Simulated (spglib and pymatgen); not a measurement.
Al₃GaN₄ structure problem

A powder of Al₃GaN₄ is cubic.

Simulated powder pattern, Fe Kα, λ = 1.93735 Å (kinematic, ideal powder, no thermal factors, no anomalous dispersion; the 18 strongest lines at most, above 1 %, up to 2θ = 90°):

```json
[
 {"2θ (°)": "25.43", "I/Imax (%)": "22"},
 {"2θ (°)": "36.27", "I/Imax (%)": "21"},
 {"2θ (°)": "44.82", "I/Imax (%)": "100"},
 {"2θ (°)": "52.23", "I/Imax (%)": "19"},
 {"2θ (°)": "58.96", "I/Imax (%)": "12"},
 {"2θ (°)": "65.24", "I/Imax (%)": "8.2"},
 {"2θ (°)": "77.00", "I/Imax (%)": "46"},
 {"2θ (°)": "82.64", "I/Imax (%)": "5.4"},
 {"2θ (°)": "88.21", "I/Imax (%)": "3.8"}
]
```

Problem. Index the lines and give the lattice centring and cell parameters.

Solution. With 1/d² = (h² + k² + l²)/a², the values of sin²θ stand in the ratios 1 : 2 : 3 : 4 : 5 : 6 : 8 : 9 : 10. Centring P, a = b = c = 4.401 Å, α = β = γ = 90.00°. Lines: 25.43° (100), 36.27° (110), 44.82° (111), 52.23° (200), 58.96° (210), 65.24° (211), 77.00° (220), 82.64° (221)+(300), 88.21° (310). The structure behind the pattern has space group P-43m (No. 215); the lines alone need not fix it.

The structure is the DFT-relaxed one (GGA, GGA+U or r2SCAN) of Materials Project entry mp-1019378. By spglib and pymatgen, symprec 0.01 Å.
